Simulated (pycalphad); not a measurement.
Computed with pycalphad from the COST 507 light-alloy database (1999), at 1 atm. The data set is of 1999 and partly superseded. Phase fractions are per mole of atoms.

Task: Give the equilibrium state of Al-0.39Mn-1.19Mg (at.%) at 850 K.

Result: FCC_A1, fraction 0.992, with 0.28 Mn, 1.2 Mg at.%; AL6MN, fraction 0.008, with 14.3 Mn, no Mg at.%.

Task: Give the equilibrium state of Al-0.39Mn-1.19Mg (at.%) at 600 K.

Result: FCC_A1, fraction 0.950, with <0.01 Mn, 1.3 Mg at.%; AL12MN, fraction 0.050, with 7.7 Mn, no Mg at.%.

Database names, with the compositions (at.%) that they take in these runs: AL6MN: Al 86 Mn 14; AL12MN: Al 92 Mn 8. FCC_A1 is fcc. An entry "none" or "no" means that the model of the phase leaves that element out.
